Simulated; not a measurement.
A run for the program: R-CCSD(T)/cc-pVDZ on C5H12 (SMILES CCC(C)C), a point of a torsion scan.

Input for the program:
```yaml
crystal:
  periodic: [false, false, false]
  atoms:
    - {symbol: C, position_ang: [1.67015104, 0.80352898, 0.09774406]}
    - {symbol: C, position_ang: [0.70115582, 0.22119544, 1.12175240]}
    - {symbol: C, position_ang: [-0.60995419, -0.35716924, 0.54488876]}
    - {symbol: C, position_ang: [-0.52157388, -1.87883204, 0.42648389]}
    - {symbol: C, position_ang: [-1.02945626, 0.26275121, -0.78454119]}
    - {symbol: H, position_ang: [2.57722629, 1.13257531, 0.60126845]}
    - {symbol: H, position_ang: [1.94982404, 0.05862408, -0.64400449]}
    - {symbol: H, position_ang: [1.23849156, 1.65900760, -0.41302777]}
    - {symbol: H, position_ang: [0.45182716, 1.01788527, 1.82785072]}
    - {symbol: H, position_ang: [1.20954962, -0.56090921, 1.68775698]}
    - {symbol: H, position_ang: [-1.40496295, -0.14068006, 1.26969322]}
    - {symbol: H, position_ang: [0.28332120, -2.16285545, -0.24899518]}
    - {symbol: H, position_ang: [-1.45205169, -2.28693472, 0.03751145]}
    - {symbol: H, position_ang: [-0.33094582, -2.32857160, 1.39796936]}
    - {symbol: H, position_ang: [-0.31982161, 0.02249006, -1.57154813]}
    - {symbol: H, position_ang: [-1.10796743, 1.34397457, -0.69948978]}
    - {symbol: H, position_ang: [-2.00345293, -0.12424147, -1.07757841]}
basis:
  gaussian:
    orbitals: cc-pVDZ
magnetization: {spin_polarized: false}
correlation: {method: ccsd_t, electrons: outside_noble_gas}
scf: {lower_state_search: off}
```

The log:

```
WARN dft: RAYON_NUM_THREADS=2 ignored (pool sized by the plan → 2); use --threads N
Functional definition: HF
these checks for a lower state are left out or cut short: stability, starts, cluster_reference, orbital_swaps, neighbouring_geometries, increment
integrals: 0.26 GiB planned
1170 factors; integrals over basis functions are off by at most 1.1e-3 eV
mean field: 0.47 GiB planned
mean field evaluation 1: about -5338.9172 eV, gradient 3.4e1 eV
mean field evaluation 2: about -5339.1318 eV, gradient 3.4e1 eV
mean field evaluation 4: about -5342.6075 eV, gradient 3.9e0 eV
mean field evaluation 8: about -5342.6557 eV, gradient 1.6e-1 eV
mean field -5342.65582677 eV, -196.3389802516 hartree, gradient 6.4e-6 eV, S^2 0.000000; 0 other end points of the search recorded, 0 dependent functions left out
5 core orbitals not correlated
reference -5342.65582677 eV, -196.3389802516 hartree; 16, 16 occupied and 109, 109 virtual orbitals, 1170 factors
second order -19.98807295 eV of doubles, -0.00000000 eV of singles
coupled cluster: 0.87 GiB planned
cycle   1  -21.37885204 eV  change    -1.4e0 eV  update   8.5e-2
cycle   2  -21.94776341 eV  change   -5.7e-1 eV  update   2.5e-2
cycle   3  -22.00647164 eV  change   -5.9e-2 eV  update   7.1e-3
cycle   4  -22.00960064 eV  change   -3.1e-3 eV  update   2.0e-3
cycle   5  -22.01057519 eV  change   -9.7e-4 eV  update   4.7e-4
cycle   6  -22.01065582 eV  change   -8.1e-5 eV  update   1.3e-4
cycle   7  -22.01068106 eV  change   -2.5e-5 eV  update   2.9e-5
perturbative correction -0.63520061 eV, -0.0233431918 hartree
Total energy: -5365.30170844 eV, -197.1712010530 hartree
Checks for a lower state left out: stability, starts, cluster_reference, orbital_swaps, neighbouring_geometries, increment
```

Self-consistency was reached.

Cost: roughly 40 core-seconds.
